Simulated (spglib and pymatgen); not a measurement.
Input:

```xyz
24
Lattice="5.9090 0.0000 0.0000 0.0000 11.4236 0.0000 0.0000 0.0000 3.5210" Properties=species:S:1:pos:R:3 pbc="T T T"
Tm     0.7631     1.7123     1.7605
Tm     5.1459     9.7113     1.7605
Tm     3.7176     3.9995     1.7605
Tm     2.1914     7.4241     1.7605
B      2.8152     2.1965     0.0000
B      3.0938     9.2271     0.0000
B      5.7697     3.5153     0.0000
B      0.1393     7.9083     0.0000
B      1.7163     3.5902     0.0000
B      4.1927     7.8334     0.0000
B      4.6708     2.1216     0.0000
B      1.2382     9.3020     0.0000
B      2.1535     5.3695     0.0000
B      3.7555     6.0541     0.0000
B      5.1080     0.3423     0.0000
B      0.8010    11.0813     0.0000
B      2.2891     0.5389     0.0000
B      3.6199    10.8847     0.0000
B      5.2436     5.1729     0.0000
B      0.6654     6.2507     0.0000
Ru     0.8328     4.6497     1.7605
Ru     5.0763     6.7739     1.7605
Ru     3.7873     1.0621     1.7605
Ru     2.1218    10.3615     1.7605
```

Q: Reduce this cell to its standard setting and name the space group.

A: Orthorhombic, point group mmm, Pearson symbol oP24; the primitive cell holds 24 atoms. Sites, in one of the equivalent choices of origin:

Space group Pbam (No. 55); a = 5.9090 Å, b = 11.4236 Å, c = 3.5210 Å, α = 90.00°, β = 90.00°, γ = 90.00°

```json
[
 {"atom": "Tm", "site": "4h", "symmetry": "..m", "x": "0.1291", "y": "0.1499", "z": "0.5000"},
 {"atom": "B", "site": "4g", "symmetry": "..m", "x": "0.4764", "y": "0.1923", "z": "0.0000"},
 {"atom": "B", "site": "4g", "symmetry": "..m", "x": "0.2904", "y": "0.3143", "z": "0.0000"},
 {"atom": "B", "site": "4g", "symmetry": "..m", "x": "0.3644", "y": "0.4700", "z": "0.0000"},
 {"atom": "B", "site": "4g", "symmetry": "..m", "x": "0.3874", "y": "0.0472", "z": "0.0000"},
 {"atom": "Ru", "site": "4h", "symmetry": "..m", "x": "0.1409", "y": "0.4070", "z": "0.5000"}
]
```

Structure: Materials Project mp-971813, relaxed with DFT. (spglib and pymatgen; tolerance 0.01 Å.)
